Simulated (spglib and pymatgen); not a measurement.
Input:

```xyz
13
Lattice="5.3675 0.0000 0.0000 -2.6837 4.6484 0.0000 0.0000 0.0000 8.9642" Properties=species:S:1:pos:R:3 pbc="T T T"
Sc     0.0000     0.0000     0.0000
Fe     1.3419     2.3242     6.7521
Fe     1.3419     2.3242     2.2121
Fe    -1.3419     2.3242     6.7521
Fe    -1.3419     2.3242     2.2121
Fe     2.6837     0.0000     6.7521
Fe     2.6837     0.0000     2.2121
Sn     2.6837     1.5495     0.0000
Sn     0.0000     3.0989     0.0000
Sn     2.6837     1.5495     4.4821
Sn     0.0000     3.0989     4.4821
Sn     0.0000     0.0000     5.9860
Sn     0.0000     0.0000     2.9782
```

Q: Find the space group, the conventional cell and the occupied Wyckoff positions.

A: Hexagonal, point group 6/mmm, Pearson symbol hP13; the primitive cell holds 13 atoms. Sites, in one of the equivalent choices of origin:

Space group P6/mmm (No. 191); a = b = 5.367 Å, c = 8.964 Å, α = β = 90.00°, γ = 120.00°

```json
[
 {"atom": "Sc", "site": "1a", "symmetry": "6/mmm", "x": "0.0000", "y": "0.0000", "z": "0.0000"},
 {"atom": "Fe", "site": "6i", "symmetry": "2mm", "x": "0.5000", "y": "0.5000", "z": "0.2468"},
 {"atom": "Sn", "site": "2c", "symmetry": "-6m2", "x": "0.3333", "y": "0.6667", "z": "0.0000"},
 {"atom": "Sn", "site": "2d", "symmetry": "-6m2", "x": "0.3333", "y": "0.6667", "z": "0.5000"},
 {"atom": "Sn", "site": "2e", "symmetry": "6mm", "x": "0.0000", "y": "0.0000", "z": "0.3322"}
]
```

Structure: Materials Project mp-1103938, relaxed with DFT. (spglib and pymatgen; tolerance 0.01 Å.)
